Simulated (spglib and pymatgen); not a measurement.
```cif
data_O2Zr6
_chemical_formula_sum 'Zr6 O2'
_space_group_name_H-M_alt 'P6322'
_space_group_IT_number 182
_space_group_name_Hall 'P 6c 2c'
_cell_length_a 5.64999
_cell_length_b 5.64999
_cell_length_c 5.19391
_cell_angle_alpha 90.000
_cell_angle_beta 90.000
_cell_angle_gamma 120.000
loop_
_atom_site_label
_atom_site_type_symbol
_atom_site_symmetry_multiplicity
_atom_site_Wyckoff_symbol
_atom_site_fract_x
_atom_site_fract_y
_atom_site_fract_z
_atom_site_occupancy
Zr1 Zr 6 g 0.00000 0.33943 0.00000 1
O1 O 2 c 0.33333 0.66667 0.25000 1
```

Problem. Decompose the zone-centre vibrations into irreducible representations and say which are IR or Raman active.

Solution. Point group 622, 8 atoms in the primitive cell, 24 modes. Γ = A1 + 3A2 + 2B1 + 2B2 + 4E1 + 4E2. Acoustic: A2 + E1. IR active: 2A2 + 3E1. Raman active: A1 + 3E1 + 4E2. Silent: 2B1 + 2B2. (Labels as in phonopy's character tables, standard setting.)

Structure: Materials Project mp-1017, relaxed with DFT. Analysis: spglib and pymatgen, 0.01 Å.
